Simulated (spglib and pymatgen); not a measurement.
# LiVS2 structure problem

Space group P-3m1 (No. 164); a = b = 3.4812 Å, c = 6.0486 Å, α = β = 90.00°, γ = 120.00°

| atom | site | symmetry | x | y | z |
|---|---|---|---|---|---|
| Li | 1b | -3m. | 0.0000 | 0.0000 | 0.5000 |
| V | 1a | -3m. | 0.0000 | 0.0000 | 0.0000 |
| S | 2d | 3m. | 0.6667 | 0.3333 | 0.2298 |

### Question
Which reflections appear in the electron diffraction pattern down [010]?

### Answer
one of each Friedel pair, out to 0.74 1/Å (kinematic intensities, thin crystal, no double diffraction; above 0.5 % of the strongest):

```csv
hkl,g (1/Å),d (Å),I (%)
001,0.165,6.049,49
002,0.331,3.024,2.8
100,0.332,3.015,5.4
101,0.371,2.698,100
1 0 -1,0.371,2.698,12
102,0.468,2.135,81
1 0 -2,0.468,2.135,39
003,0.496,2.016,0.6
1 0 -3,0.597,1.676,51
004,0.661,1.512,44
200,0.663,1.507,1.2
201,0.684,1.463,1.9
2 0 -1,0.684,1.463,28
1 0 -4,0.740,1.352,7.2
202,0.741,1.349,13
2 0 -2,0.741,1.349,26
```

Structure: Materials Project mp-7543, relaxed with DFT. Analysis: spglib and pymatgen, 0.01 Å.
